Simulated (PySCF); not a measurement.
Gas-phase reaction: 2 Al + 2 H2 + CH2CHF = 2 AlCH3 + HF

Energies from PySCF, thermal terms from the rigid-rotor harmonic-oscillator model, ideal gas at 1 bar. † marks an energy on the PBE0/def2-TZVP geometry and frequencies; other levels use their own. MP2 and CCSD(T) freeze the core. Open shells (unrestricted): Al (multiplicity 2, electronic degeneracy 6); the rest are closed-shell singlets. Spin-orbit splitting is ignored; it lowers the true energy and changes the entropy of Al. AlCH3: computed as isolated molecules; such fragments, hydroxides, amides, oligomers or adducts are transient or little studied in the gas. MP2 isn't extrapolated to the basis-set limit; its ΔH°(298 K) is -414.0 kJ in def2-SVP and -440.4 kJ in def2-TZVPP. CCSD(T) isn't extrapolated to the basis-set limit; its ΔH°(298 K) is -403.1 kJ in def2-SVP and -426.3 kJ in def2-TZVPP. The harmonic model lacks anharmonicity and excited electronic states, which grow with temperature; levels with a mode under 35 cm⁻¹ are left out.

```tsv
level	ΔE electronic, kJ	ΔH°(298 K), kJ	ΔS°(298 K), J/K	ΔG°(2500 K), kJ
BLYP/def2-TZVP†	-398	-375	-189	131
CCSD(T)/def2-SVP†	-426	-403	-189	103
HF/def2-TZVP†	-344	-321	-189	185
M06-2X/def2-TZVP†	-462	-440	-189	67
MP2/def2-SVP†	-437	-414	-189	92
MP2/def2-TZVPP†	-463	-440	-189	66
PBE/def2-SVP	-413	-391	-188	113
PBE0/def2-TZVP	-443	-421	-189	86
r2SCAN/def2-TZVP†	-430	-407	-189	99
LDA/def2-TZVP†	-494	-471	-189	35
ωB97X-V/def2-TZVP†	-451	-429	-189	78
```
ΔH° is lowest at LDA/def2-TZVP† and highest at HF/def2-TZVP†. No reference value is set beside these.
